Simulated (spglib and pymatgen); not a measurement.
Space group Cmcm (No. 63); a = 3.8354 Å, b = 17.4439 Å, c = 5.5698 Å, α = β = γ = 90.00°

| atom | site | symmetry | x | y | z |
|---|---|---|---|---|---|
| Pm | 4c | m2m | 0.0000 | 0.0874 | 0.7500 |
| Pm | 4c | m2m | 0.0000 | 0.2275 | 0.2500 |
| Mg | 4c | m2m | 0.0000 | 0.5689 | 0.2500 |

Q: What layers does a cut along (100) meet, and what is the surface unit cell?

A: Surface mesh 5.570 Å × 17.444 Å, angle 90.0°, area 97.16 Å². The stacking repeats (up to a lateral shift) every 1.918 Å. Layers (atoms within 0.1 Å grouped), per mesh:

| layer | height (Å) | atoms | gap to next (Å) |
|---|---|---|---|
| 1 | 0.00 | Mg2 Pm4 | 1.92 |

The structure is the DFT-relaxed one (GGA, GGA+U or r2SCAN) of Materials Project entry mp-1186483. Analysis: spglib and pymatgen, 0.01 Å.
